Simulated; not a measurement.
Output of an unnamed-code run (abridged):

```
WARN dft: RAYON_NUM_THREADS=1 ignored (pool sized by the plan → 1); use --threads N
Pseudopotentials: kind: paw
Pseudopotential: Zr, paw, valence charge 12
Pseudopotential: O, paw, valence charge 6
Crystal: 3 atoms, lattice volume = 33.465 Å³
Basis set: ecut = 420 eV, 645 PW (Γ), exchange–correlation on 50×50×50 points (8 copies of the dense FFT grid, shifted against one another)
Bands: 16, of which v1, the nominal top of the filled ones, is band 12 counted from 1 (11 counted from 0)
Symmetry: 48 space group operations
Space group: Fm-3m (ITA 225), of the structure as read, at distance tolerance 3.2e-5 Å
k-points: 29 of 512
Initial density: superposition of atomic densities (chi_scale 0.1, normalization cell, long waves kept (reshape's long-wave potential 0.00 eV rms))
Initial wavefunctions: pseudopotential atomic-orbital guess
Eigensolver: davidson
Functional: x = pbe(κ = 0.804, μ = 0.2195149727645171), c = pbe(β = 0.06672455060314922)
SCF iter   1: F=—  HF=-5323.928157 eV  |F-HF|=—  |Δ(HF+E_count)|=         —  Δρ=5.77e-2  dr2=1.10e0  ethr=3.10e-3  ⟨swp⟩=6.0  Hψ=2254  notcnv=0
all-band conjugate gradients solve this SCF's bands
preconditioner: auto → none
SCF iter   2: F=—  HF=-5323.814916 eV  |F-HF|=—  |Δ(HF+E_count)|=   1.13e-1  Δρ=2.51e-2  dr2=1.32e-1  ethr=3.10e-3  ⟨swp⟩=3.0  Hψ=1037  notcnv=0
SCF iter   3: F=—  HF=-5323.851431 eV  |F-HF|=—  |Δ(HF+E_count)|=   3.65e-2  Δρ=6.08e-3  dr2=1.20e-2  ethr=5.52e-4  ⟨swp⟩=2.0  Hψ=580  notcnv=0
SCF iter   4: F=—  HF=-5323.854205 eV  |F-HF|=—  |Δ(HF+E_count)|=   2.77e-3  Δρ=5.16e-4  dr2=3.80e-5  ethr=5.00e-5  ⟨swp⟩=2.3  Hψ=754  notcnv=0
SCF iter   5: F=—  HF=-5323.854354 eV  |F-HF|=—  |Δ(HF+E_count)|=   1.50e-4  Δρ=1.22e-4  dr2=1.34e-6  ethr=1.59e-7  ⟨swp⟩=2.1  Hψ=783  notcnv=0
SCF iter   6: F=-5323.854356 eV  HF=-5323.854356 eV  |F-HF|=2.54e-9  |Δ(HF+E_count)|=   2.31e-6  Δρ=8.06e-6  dr2=1.67e-8  ethr=4.17e-10  ⟨swp⟩=6.1  Hψ=2248  notcnv=0
SCF 1 converged in 6 iterations: F = -5323.854356 eV  dr2 = 1.67e-8
SCF converged after 6 iterations
Free energy (F): -5323.854356 eV
Harris-Foulkes:  -5323.854356 eV  (|F-HF|=2.54e-9)
Internal energy: -5323.854356 eV  (E = F + TS)
E sigma→0 (E₀):  -5323.854356 eV
Fermi energy:    13.522769 eV
--- Per-component energies (eV) ---
  E_band       = -67.763530
  E_kinetic    = 654.992253
  E_local      = -1123.471364  (includes V_loc(G=0)·N_el)
  E_nonlocal   = 175.909344
  E_hartree    = 386.550379
  E_xc         = -300.071773
  E_vxc        = -368.393699  (∫ρ·V_xc dr)
  E_paw        = -3288.412664  (= ΣΔE_a)
  E_vpaw       = -179.903508  (= ΣTr[D̂ρ^β])
  E_aug_tail   = 0.001541  (compensation charges beyond the density's cutoff)
  E_ewald      = -1829.352072
  E_smearing   = -0.000000  (= −TS)
  E_closure    = 0.000000  (closes the sum)
  Σ components = -5323.854356   (vs F -5323.854356, Δ=0.00e0)
--- Forces (eV/Å), atoms counted from 1 ---
  atom   1  Zr    -0.00000000     0.00000000     0.00000000
   [... zero for the other atoms too ...]
  max |Σ_I F_I| component: 6.94e-18 eV/Å
--- Stress (GPa, compression-positive) ---
        0.064617      -0.000000       0.000000
       -0.000000       0.064617       0.000000
        0.000000      -0.000000       0.064617
  P = ⅓ Tr σ = 0.0646 GPa (0.646 kbar)
  The stress holds the Pulay correction. Without it, at fixed plane waves, as pw.x and ABINIT print it: P = -0.3501 GPa
--- Band table (eV; the first three rows and the last of 29) ---
  k-point 0: bands = ["-36.2941", "-14.1075", "-14.1075", "-14.1075", "-6.2653", "-3.7570", "6.7151", "6.7151", "6.7151", "11.3329", "11.3329", "11.3329", "15.1811", "15.1811", "18.3260", "21.0447"]
  k-point 1: bands = ["-36.2878", "-14.2112", "-14.1173", "-14.1173", "-6.0573", "-3.9078", "6.8627", "6.8627", "7.1222", "10.9660", "11.0603", "11.0603", "15.4563", "15.4563", "18.7954", "20.5458"]
  k-point 2: bands = ["-36.2725", "-14.4459", "-14.1407", "-14.1407", "-5.6049", "-4.1833", "7.2258", "7.2258", "8.0856", "10.2353", "10.5783", "10.5783", "15.8520", "15.8520", "18.5775", "20.4125"]
  k-point 28: bands = ["-36.2363", "-14.5453", "-14.5453", "-14.2752", "-4.5663", "-4.5663", "7.1826", "7.2611", "9.5078", "9.5078", "10.4990", "11.6629", "16.2387", "16.3665", "18.0200", "18.0200"]
```

The structure:

```xyz
3
Lattice="0.0000 2.5577 2.5577 2.5577 0.0000 2.5577 2.5577 2.5577 0.0000" Properties=species:S:1:pos:R:3 pbc="T T T"
Zr     0.0000     0.0000     0.0000
O      1.2789     1.2789     1.2789
O      3.8366     3.8366     3.8366
```

Question: Reconstruct the input of this run.

Answer: Other spellings and defaults could give the same log, and not every line can be read from it. The input that was run (DFT, PBE, plane waves, PAW files):

Input for the unnamed code:
```yaml
crystal:
  lattice:
    - [0.00000000, 2.55772500, 2.55772500]
    - [2.55772500, 0.00000000, 2.55772500]
    - [2.55772500, 2.55772500, 0.00000000]
  atoms:
    - { symbol: Zr, position: [0.00000000, 0.00000000, 0.00000000] }
    - { symbol: O, position: [0.25000000, 0.25000000, 0.25000000] }
    - { symbol: O, position: [0.75000000, 0.75000000, 0.75000000] }
basis:
  ecutwfc: 420.0 eV
kpoints:
  mp_grid: { grid: [8, 8, 8] }
hamiltonian:
  xc: pbe
  pseudopotentials: { paw: { folder: ./paw }, kind: paw }
scf:
  occupations: { method: fermi_dirac, width: 0.01 eV }
output:
  forces: true
  eigenvalues: true
  stress: true
```

The starting cell has typed, rounded lattice constants, without a prior relaxation at this level. Its lattice was rescaled by up to half a per cent. The unnamed code's pressure includes its estimate of the finite-basis (Pulay) stress.

The unnamed code is a first-principles code.
